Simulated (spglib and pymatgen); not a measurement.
Film: ScAg4, I4/m (No. 87), a = b = 6.6012 Å, c = 4.0832 Å, α = β = γ = 90.00°.

Substrate: Ge, Fd-3m, origin choice 1 (No. 227), a = b = c = 5.6749 Å, α = β = γ = 90.00°; face (110).

Problem. How well do low-index faces of ScAg4 match Ge (110)? Give a small common cell within about 3 % in length and 1 % in angle.

Solution. Several could match; the one computed here: lattice matching after Zur and McGill, cells up to 250 Å², about 3 % in length and 1 % in angle, strain as put on the film; geometry alone, chemistry at the interface ignored.

```tsv
film face	film meshes	substrate meshes	area (Å²)	side 1 (Å)	side 2 (Å)	angle (°)	strain 1 (%)	strain 2 (%)
(001)	none	–	–	–	–	–	–	–
(100)	6	7	159.4	4.01	39.72	90.0	-1.7	+0.3
(110)	6	5	113.9	4.01	28.37	90.0	-1.7	+1.3
(101)	9	10	227.7	12.04	19.66	74.2	-0.5	-0.7
```

Ge: Coordinates from mp-32 of the Materials Project (computed, not measured).

Coordinates from mp-30354 of the Materials Project (computed, not measured). By spglib and pymatgen, symprec 0.01 Å.
